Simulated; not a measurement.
We look at the energy of configuration A over configuration B. The value is E(A) − E(B).

Cell A: a slab of Si3N4 (P6₃/m) cut along (0001), 52 atoms, hexagonal cell of 7.66 Å (50.9 Å²), symmetry P1 within 0.02 Å, 10.6 Å thick under 16 Å of vacuum, in-plane vectors held at the crystal's; planes from bottom to top: H6 | Si3N4 × 6 | CH2 | H, its two faces unlike (dipole correction applied); added, foreign or displaced atoms, above the top plane and below the bottom plane: three times H bound to 1 Si at 1.49 Å; three times H bound to 1 N at 1.02 Å; CH3 bound through C to 1 N at 1.45 Å; spin state with PBE: net moment 1.0 μB a cell, k-point mesh 4×4×1.
```
CELL_PARAMETERS angstrom
      7.66390     0.00000     0.00000
     -3.83195     6.63714     0.00000
      0.00000     0.00000    26.66366
ATOMIC_POSITIONS crystal
  Si 0.23997 0.82417 0.41025
  Si 0.77528 0.17307 0.35598
  Si 0.42029 0.23829 0.35618
  Si 0.60753 0.77485 0.40970
  Si 0.18987 0.40673 0.40947
  Si 0.84151 0.59384 0.35607
  N  0.34587 0.66842 0.40503
  N  0.67900 0.33532 0.34998
  N  0.97904 0.66794 0.41190
  N  0.03454 0.32350 0.35740
  N  0.31211 0.97927 0.35805
  N  0.71172 0.03551 0.41177
  N  0.34527 0.30138 0.41185
  N  0.69104 0.70264 0.35769
  Si 0.23758 0.82328 0.52092
  Si 0.78444 0.18075 0.46626
  Si 0.41630 0.22781 0.46650
  Si 0.60859 0.77853 0.51940
  Si 0.19056 0.40652 0.51897
  Si 0.83322 0.59581 0.46609
  N  0.34614 0.66892 0.52066
  N  0.67782 0.33518 0.46549
  N  0.97505 0.67200 0.52139
  N  0.04687 0.33561 0.46467
  N  0.30884 0.96530 0.46575
  N  0.72062 0.04009 0.52136
  N  0.33888 0.29300 0.52122
  N  0.68038 0.70553 0.46512
  Si 0.23650 0.83531 0.63319
  Si 0.78356 0.17978 0.57882
  Si 0.41290 0.22655 0.57874
  Si 0.59780 0.79740 0.62330
  Si 0.22520 0.42114 0.62044
  Si 0.82917 0.59289 0.57604
  N  0.34287 0.66951 0.63933
  N  0.67593 0.33438 0.57828
  N  0.97457 0.67928 0.63085
  N  0.04623 0.34810 0.57443
  N  0.30971 0.96394 0.57580
  N  0.71537 0.03948 0.63173
  N  0.34217 0.29864 0.63143
  N  0.67050 0.69741 0.57498
  H  0.70739 0.03341 0.31222
  H  0.34822 0.30537 0.31233
  H  0.98107 0.66588 0.31234
  H  0.10280 0.39758 0.32520
  H  0.32111 0.91069 0.32624
  H  0.61515 0.69480 0.32566
  C  0.85227 0.63836 0.67566
  H  0.76483 0.72290 0.67509
  H  0.73813 0.47855 0.67987
  H  0.94497 0.69478 0.70969
```

Cell B: a slab of Si3N4 (P6₃/m) cut along (0001), 52 atoms, hexagonal cell of 7.66 Å (50.9 Å²), symmetry P1 within 0.02 Å, 11.0 Å thick under 16 Å of vacuum, in-plane vectors held at the crystal's; planes from bottom to top: H6 | Si3N4 × 6 | CH2 | H, its two faces unlike (dipole correction applied); added, foreign or displaced atoms, above the top plane and below the bottom plane: three times H bound to 1 Si at 1.49 Å; three times H bound to 1 N at 1.02 Å; CH3 bound through C to 1 Si at 1.85 Å; partly filled levels (a metallic host or states in the gap) with PBE; spin state with PBE: net moment 0.8 μB a cell, k-point mesh 4×4×1.
```xyz
52
Lattice="7.6639 0.0000 0.0000 -3.8320 6.6371 0.0000 0.0000 0.0000 27.0666" Properties=species:S:1:pos:R:3 pbc="T T T"
Si    -1.3933     5.3650    10.9477
Si     5.2097     1.0507     9.4767
Si     2.2405     1.4746     9.4865
Si     1.6123     5.0419    10.9067
Si    -0.1704     2.5974    10.9051
Si     4.1011     3.8422     9.4804
N      0.0163     4.3342    10.7925
N      3.8489     2.1252     9.3182
N      4.8680     4.3287    10.9711
N     -1.0422     2.0468     9.5155
N     -1.4251     6.3943     9.5527
N      5.2480     0.1368    10.9635
N      1.4238     1.8949    10.9695
N      2.5287     4.5616     9.5205
Si    -1.4349     5.3600    13.9200
Si     5.2523     1.0993    12.4177
Si     2.2464     1.4013    12.4292
Si     1.6092     5.0647    13.8267
Si    -0.1613     2.5994    13.8220
Si     4.0273     3.8558    12.4211
N      0.0109     4.3453    13.8804
N      3.8390     2.1200    12.4036
N      4.8084     4.3540    13.8853
N     -0.9940     2.1271    12.3751
N     -1.4063     6.2982    12.4312
N      5.3050     0.1631    13.8815
N      1.4066     1.8437    13.8803
N      2.4309     4.5749    12.3793
Si    -1.5265     5.3847    16.9479
Si     5.2591     1.0888    15.4159
Si     2.2295     1.4041    15.4192
Si     1.4265     5.1898    16.5683
Si     0.0275     2.7284    16.5294
Si     4.0307     3.8387    15.4019
N     -0.0101     4.3574    17.0337
N      3.8379     2.1048    15.3929
N      4.8021     4.3529    16.7990
N     -1.0419     2.2050    15.2976
N     -1.4113     6.2969    15.4003
N      5.3267     0.1532    16.8163
N      1.4127     1.9462    16.7884
N      2.3931     4.5202    15.3070
H      5.2254     0.1245     8.3091
H      1.4299     1.9098     8.3143
H      4.8919     4.3229     8.3132
H     -0.7966     2.5333     8.6557
H     -1.0922     5.9302     8.7096
H      1.9897     4.5370     8.6573
C     -1.5065     6.3401    18.5367
H     -0.6791     7.0582    18.5769
H     -2.4469     6.8729    18.7003
H     -1.3713     5.5918    19.3327
```

Plane-wave PAW calculations with the program, its default PAW set, cutoff 420 eV, 500 eV for r2SCAN. The structures are at rest with PBE, within the held lattices; other levels are single points on them. HSE06 runs on coarser k-point meshes, mended by the PBE difference between the two meshes. Neutral cells; Fermi-Dirac smearing of at most 0.05 eV in the solids, energies taken to zero width. The lattices are those relaxed with PBE, so at other levels the solids can be strained, which adds to the spread. Larger cells are relaxed from a start prepared with the learned potential CHGNet, on a coarser mesh till forces fall under 0.03 eV/Å, which some starts already meet. A dispersion term (D3(BJ), or D4 for r2SCAN) was computed beside these levels and is taken off wherever the name lacks it. The PAW files were made for PBE and serve at the other functionals too. Space groups of crystals are read within 0.01 Å. Nuclei at rest; no vibrational terms. The structures are the rest points that the relaxations reached, not proven lowest. No search over spin orders was made beyond those shown. No correction for cell size. The state moves with the level: B is free of partly filled levels with HSE06 but metallic or partly filled with PBE; B has a net moment of 1.0 μB with HSE06 and 0.8 μB with PBE.

### Question
What value does r2SCAN give?

### Answer
0.10 eV for A less B, so B lies lower.

### Question
What do the other levels give, and how wide is the spread?

### Answer
```
Functional  value (eV)  less r2SCAN
----------  ----------  -----------
PBE               0.14         0.04
HSE06            -0.09        -0.19
```

The levels shown span 0.23 eV, from HSE06 (-0.09) to PBE (0.14). They disagree on the sign.
